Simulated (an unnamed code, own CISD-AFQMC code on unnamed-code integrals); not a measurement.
AlCl, SMILES `[Al][Cl]` (lower singlet) (charge 0, multiplicity 1). This singlet lies 2.96 eV below the relaxed triplet at the level composite: frozen-core CCSD(T) with HF/cc-pV5Z and the correlation energy extrapolated as X^-3 from cc-pVQZ and cc-pV5Z, plus CCSDT(Q) minus CCSD(T) in cc-pVTZ // B3LYP-D3(BJ)/def2-TZVP (unnamed code).

Cartesian coordinates (Å):
SMILES: [Al][Cl]
```xyz
2

Al     1.0801     0.0000     0.0000
Cl    -1.0801     0.0000     0.0000
```
Charge 0, multiplicity 1.

Frozen-core correlation energies in cc-pVTZ at a geometry from B3LYP-D3(BJ)/def2-TZVP, on an HF energy of -701.51070 Ha (<S^2> = 0.00). Wave-function levels are from the unnamed code, the walk from an own CISD-AFQMC code on the unnamed code integrals (time step 0.005/Ha, trial state from CCSD amplitudes, largest double 0.10).

```json
[
 {"level": "MP2", "correlation energy (mHa)": "-240.8"},
 {"level": "CCSD", "correlation energy (mHa)": "-266.7"},
 {"level": "CCSD(T)", "correlation energy (mHa)": "-277.6"},
 {"level": "CCSDT(Q)", "correlation energy (mHa)": "-278.8"}
]
```

### Question
What correlation energy does phaseless AFQMC give, and where does it lie among these levels?

### Answer
-278.4 ± 0.3 mHa (one standard error). AFQMC minus each level: MP2 -37.5 mHa, CCSD -11.6 mHa, CCSD(T) -0.8 mHa, CCSDT(Q) +0.5 mHa.
